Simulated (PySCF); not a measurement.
Gas-phase reaction: SnBr4 + SnH2 ⇌ 2 SnBr2 + 2 H

Computed with PySCF and rigid-rotor harmonic-oscillator thermochemistry at 1 bar. † marks an energy on the PBE0/def2-TZVP geometry and frequencies; other levels use their own. CCSD(T) freezes the core. Open shells (unrestricted): H (multiplicity 2); the rest are closed-shell singlets. B3LYP is the form with VWN-RPA correlation. Sn: scalar-relativistic def2 core potential, no spin-orbit coupling. Br: all electrons, no relativistic terms. SnH2: computed as isolated molecules; such fragments, hydroxides, amides, oligomers or adducts are transient or little studied in the gas. CCSD(T) isn't extrapolated to the basis-set limit. The harmonic model lacks anharmonicity and excited electronic states, which grow with temperature; levels with a mode under 35 cm⁻¹ are left out. Soft modes under 120 cm⁻¹ make the harmonic entropy rough for SnBr4, SnBr2.

```csv
level,"ΔE electronic, kJ","ΔH°(298 K), kJ","ΔS°(298 K), J/K","ΔG°(1800 K), kJ"
B3LYP/def2-TZVP†,262,240,243,-209
CCSD(T)/def2-SVP†,302,280,243,-169
HF/def2-TZVP†,206,185,243,-264
M06-2X/def2-TZVP†,291,270,243,-179
PBE/def2-SVP,247,227,241,-218
PBE/def2-TZVP†,246,225,243,-224
PBE0/def2-SVP†,268,247,243,-202
PBE0/def2-TZVP,271,250,243,-199
ωB97M-V/def2-TZVP†,304,283,243,-166
ωB97X-V/def2-TZVP†,311,289,243,-160
```
ΔH° is lowest at HF/def2-TZVP† and highest at ωB97X-V/def2-TZVP†. No reference value is set beside these.
